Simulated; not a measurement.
An unreduced description of a crystal follows.

```yaml
crystal:
  lattice:
    - [6.78552, -2.61434, 5.80546]
    - [0.14987, -1.66994, -3.38432]
    - [15.32599, -5.34112, 3.31418]
  atoms:
    - { symbol: Si, position: [0.95506, 0.94493, 0.57023] }
    - { symbol: Si, position: [0.95506, 0.44493, 0.07388] }
    - { symbol: Si, position: [0.95506, 0.44493, 0.36471] }
    - { symbol: Si, position: [0.95506, 0.94493, 0.27940] }
    - { symbol: Y, position: [0.95506, 0.44493, 0.71532] }
    - { symbol: Y, position: [0.95506, 0.94493, 0.92879] }
```

Determine the space group and list the independent atoms.

Orthorhombic, point group mmm, Pearson symbol oS12; the primitive cell holds 6 atoms. Sites, in one of the equivalent choices of origin:

Space group Cmcm (No. 63); a = 3.856 Å, b = 16.565 Å, c = 3.777 Å, α = β = γ = 90.00°

| atom | site | symmetry | x | y | z |
|---|---|---|---|---|---|
| Si | 4c | m2m | 0.0000 | 0.0427 | 0.7500 |
| Si | 4c | m2m | 0.0000 | 0.2482 | 0.2500 |
| Y | 4c | m2m | 0.0000 | 0.6067 | 0.2500 |

Cell and atoms are relaxed ones (PBE, not spin-polarised, no dispersion term). These elements were put into this structure type; it need not be a real phase. (spglib and pymatgen; tolerance 0.01 Å.)
